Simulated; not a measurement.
# Convergence test for MoN (Fm-3m, 2 atoms in the cell)

```
MoN
1.0
    0.00000     2.17847     2.17847
    2.17847     0.00000     2.17847
    2.17847     2.17847     0.00000
Mo N
1 1
Cartesian
  0.00000   0.00000   0.00000
  2.17847   2.17847   2.17847
```

Method of the run: PBEsol, default PAW files made with PBE (plane waves).

The starting cell comes from a database of computed structures (which also holds hypothetical and non-ambient phases and stackings), without a prior relaxation at this level. Spin polarisation is off; with an odd number of electrons in the cell that forces a metal, and a magnetic state may lie lower. In the base run, with a pressure of about -15 GPa the cell is away from its equilibrium volume at this level. The program's pressure includes its estimate of the finite-basis (Pulay) stress.

Held fixed: basis.ecutwfc = 420 eV; hamiltonian.xc = pbesol; hamiltonian.pseudopotentials = {kind: paw} (the program's default PAW files); scf.occupations.method = methfessel_paxton; scf.occupations.width = 0.1 eV.

ΔF is the free energy per atom less that of the last row (32 32 32).

The series runs over kpoints.mp_grid.grid = 1 1 1; 2 2 2; 3 3 3; 4 4 4; 5 5 5; 6 6 6; 7 7 7; 9 9 9; 10 10 10; 12 12 12; 13 13 13; 14 14 14; 17 17 17; 20 20 20; 25 25 25; 32 32 32.

Task: From which setting on does the pressure stay within 0.05 GPa of the last one?

Result: From kpoints.mp_grid.grid = 20 20 20 on; the one before it is off by 0.084 GPa. The value it settles on is -14.55 GPa at this level of theory and with the other settings as held.

Task: From which setting on does the energy stay within 10 meV/atom of the last one?

Result: From kpoints.mp_grid.grid = 9 9 9 on; the one before it is off by 11 meV/atom.

| kpoints.mp_grid.grid | ΔF (meV/atom) | pressure (GPa) | k-points | iterations |
|---|---|---|---|---|
| 1 1 1 | 7966.0 | 76.67 | 1 | 16 |
| 2 2 2 | 423.5 | -3.69 | 3 | 6 |
| 3 3 3 | 151.9 | -9.73 | 4 | 6 |
| 4 4 4 | -102.7 | -17.35 | 8 | 6 |
| 5 5 5 | 48.3 | -13.63 | 10 | 5 |
| 6 6 6 | -7.2 | -15.01 | 16 | 6 |
| 7 7 7 | -10.9 | -14.89 | 20 | 6 |
| 9 9 9 | 5.5 | -14.44 | 35 | 6 |
| 10 10 10 | 3.8 | -14.44 | 47 | 6 |
| 12 12 12 | 4.9 | -14.33 | 72 | 6 |
| 13 13 13 | -4.3 | -14.66 | 84 | 6 |
| 14 14 14 | 3.6 | -14.44 | 104 | 6 |
| 17 17 17 | 1.07 | -14.46 | 165 | 6 |
| 20 20 20 | -0.04 | -14.54 | 256 | 6 |
| 25 25 25 | -0.54 | -14.56 | 455 | 6 |
| 32 32 32 | 0.00 | -14.55 | 897 | 6 |

Keys are those of the program.
